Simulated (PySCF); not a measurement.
Gas-phase reaction: HSiNH2 + 2 NH → 2 N + H3SiNH2

Computed with PySCF (xtb for GFN2) and rigid-rotor harmonic-oscillator thermochemistry at 1 bar. † marks an energy on the PBE0/def2-TZVP geometry and frequencies; other levels use their own. CCSD(T) freezes the core. Open shells (unrestricted): NH (multiplicity 3), N (multiplicity 4); the rest are closed-shell singlets. GFN2 has no spin-polarisation term. B3LYP is the form with VWN-RPA correlation. HSiNH2, H3SiNH2: computed as isolated molecules; such fragments, hydroxides, amides, oligomers or adducts are transient or little studied in the gas. CCSD(T) isn't extrapolated to the basis-set limit.

```
level                ΔH°(298 K), kJ
-------------------  --------------
B3LYP/def2-TZVP†                [?]
CCSD(T)/def2-TZVPP†              46
GFN2-xTB                        [?]
PBE/def2-TZVP†                  [?]
PBE0/def2-SVP†                   91
PBE0/def2-TZVP                   94
ωB97X-V/def2-TZVP†               74
```

### Question
Complete the blanks.

### Answer

- B3LYP/def2-TZVP†, ΔH°(298 K), kJ: 109
- GFN2-xTB, ΔH°(298 K), kJ: 293
- PBE/def2-TZVP†, ΔH°(298 K), kJ: 138
